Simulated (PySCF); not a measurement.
Gas-phase reaction: 2 TaCl3NH + 2 Cl2 ⇌ 2 TaCl5 + 2 N + H2

Computed with PySCF (xtb for GFN2) and rigid-rotor harmonic-oscillator thermochemistry at 1 bar. † marks an energy on the PBE0/def2-TZVP geometry and frequencies; other levels use their own. MP2 and CCSD(T) freeze the core. Open shells (unrestricted): N (multiplicity 4); the rest are closed-shell singlets. GFN2 has no spin-polarisation term. Ta: scalar-relativistic def2 core potential, no spin-orbit coupling. TaCl3NH: computed as isolated molecules; such fragments, hydroxides, amides, oligomers or adducts are transient or little studied in the gas. MP2 isn't extrapolated to the basis-set limit. CCSD(T) isn't extrapolated to the basis-set limit.

```csv
level,"ΔH°(298 K), kJ"
CCSD(T)/def2-SVP†,(withheld)
GFN2-xTB,956
M06-2X/def2-TZVP†,409
MP2/def2-SVP†,(withheld)
PBE0/def2-QZVP†,421
ωB97M-V/def2-TZVP†,(withheld)
```

Question: Some entries are withheld; supply them.

Answer: 
- CCSD(T)/def2-SVP†, ΔH°(298 K), kJ: 270
- MP2/def2-SVP†, ΔH°(298 K), kJ: 319
- ωB97M-V/def2-TZVP†, ΔH°(298 K), kJ: 408
